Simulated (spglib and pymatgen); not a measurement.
**TlCr$_{2}$FeO$_{8}$: one structure**

Space group C2/m (No. 12); a = 8.9474 Å, b = 5.5613 Å, c = 8.2875 Å, α = 90.00°, β = 94.49°, γ = 90.00°

| atom | site | symmetry | x | y | z |
|---|---|---|---|---|---|
| Cr | 4i | m | 0.3689 | 0.0000 | 0.1941 |
| Tl | 2c | 2/m | 0.5000 | 0.5000 | 0.5000 |
| Fe | 2a | 2/m | 0.0000 | 0.0000 | 0.0000 |
| O | 4i | m | 0.3150 | 0.0000 | 0.3775 |
| O | 8j | 1 | 0.4735 | 0.2492 | 0.1709 |
| O | 4i | m | 0.2223 | 0.0000 | 0.0583 |

Task: Compute the powder pattern for Ag Kα radiation (λ = 0.560885 Å).

Result: Simulated powder pattern, Ag Kα, λ = 0.560885 Å (kinematic, ideal powder, no thermal factors, no anomalous dispersion; the 30 strongest lines at most, above 1 %, up to 2θ = 30°):

```
2θ (°)  d (Å)  I/Imax (%)       hkl
------  -----  ----------  --------
6.81    4.719          58     (110)
7.21    4.460          57     (200)
7.79    4.131          19     (002)
7.92    4.060          46  (-2 0 1)
7.99    4.027          91     (111)
10.14   3.174         100  (-1 1 2)
10.56   3.047          53     (112)
11.03   2.919          21     (202)
11.58   2.781          37     (020)
11.69   2.754          19     (003)
12.28   2.622          61     (310)
13.14   2.451          15     (311)
13.97   2.307          19     (022)
14.04   2.294          26  (-2 2 1)
14.09   2.286          16  (-3 1 2)
14.22   2.265          12     (203)
15.45   2.086          17  (-2 2 2)
16.01   2.013          21     (222)
16.38   1.968          16  (-3 1 3)
16.69   1.933          16  (-2 0 4)
16.97   1.901          15     (402)
17.31   1.864          18     (114)
19.00   1.699          14     (510)
19.32   1.671          18  (-1 3 2)
19.70   1.639          18  (-4 2 2)
20.36   1.587          18  (-2 2 4)
20.54   1.573          14     (330)
20.57   1.571          13     (314)
20.59   1.569          16     (422)
23.75   1.363          11  (-5 1 4)
```

Structure: Materials Project mp-1208083, relaxed with DFT. (spglib and pymatgen; tolerance 0.01 Å.)
